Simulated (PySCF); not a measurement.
Gas-phase reaction: SO2 + 3 CO + 2 CS2 → 5 COS

Method: PySCF energies (xtb for GFN2) plus ideal-gas RRHO corrections (1 bar). 'Table' is the NASA 1993 thermochemical table (part measured, part estimated). † marks an energy on the PBE0/def2-TZVP geometry and frequencies; other levels use their own. CCSD(T) freezes the core. 6-31G* has spherical d functions here. All species are closed-shell singlets. B3LYP is the form with VWN-RPA correlation. For this reaction the table lies outside the span of B3LYP, CCSD(T), M06-2X, MP2, PBE0, r2SCAN, ωB97M-V, ωB97X-V in their largest bases here; which side is off was not settled. CCSD(T) isn't extrapolated to the basis-set limit. Warning, large T1 diagnostic: SO2 (CCSD(T)/def2-TZVPP†).

| level | ΔH°(298 K), kJ |
|---|---|
| table | -297.5 |
| B3LYP/def2-TZVP† | ___ |
| CCSD(T)/def2-TZVPP† | ___ |
| GFN2-xTB | -799.0 |
| HF/6-31G* | -386.1 |
| PBE/def2-TZVP† | -444.6 |
| PBE0/def2-QZVP† | ___ |
| r2SCAN/def2-TZVP† | -437.5 |
| ωB97X-V/def2-TZVP† | ___ |

Task: Complete the blanks.

Result: 
- B3LYP/def2-TZVP†, ΔH°(298 K), kJ: -388.4
- CCSD(T)/def2-TZVPP†, ΔH°(298 K), kJ: -323.3
- PBE0/def2-QZVP†, ΔH°(298 K), kJ: -419.4
- ωB97X-V/def2-TZVP†, ΔH°(298 K), kJ: -374.8
